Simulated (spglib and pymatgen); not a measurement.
# Eu₂Si₃Pd: a form to analyse

```
CELL_PARAMETERS angstrom
      8.29441     0.00000     0.00000
     -4.14721     7.18317     0.00000
      0.00000     0.00000     4.34584
ATOMIC_POSITIONS crystal
  Eu 0.50000 0.50000 0.00000
  Eu 0.00000 0.50000 0.00000
  Eu 0.50000 0.00000 0.00000
  Eu 0.00000 0.00000 0.00000
  Si 0.83569 0.67139 0.50000
  Si 0.16431 0.32861 0.50000
  Si 0.16431 0.83569 0.50000
  Si 0.83569 0.16431 0.50000
  Si 0.32861 0.16431 0.50000
  Si 0.67139 0.83569 0.50000
  Pd 0.33333 0.66667 0.50000
  Pd 0.66667 0.33333 0.50000
```

Give the reciprocal lattice vectors (with 2π) and the volume of the Brillouin zone.

rows in 1/Å:
```
0.7575  0.4374  0.0000
0.0000  0.8747  0.0000
0.0000  0.0000  1.4458
```

Zone volume 0.9580 Å⁻³.

Reduce the Γ-centred 3×3×5 Monkhorst–Pack mesh by symmetry and time reversal: how many points are left?

9 of 45.

Structure: Materials Project mp-22765, relaxed with DFT. Analysis: spglib and pymatgen, 0.01 Å.
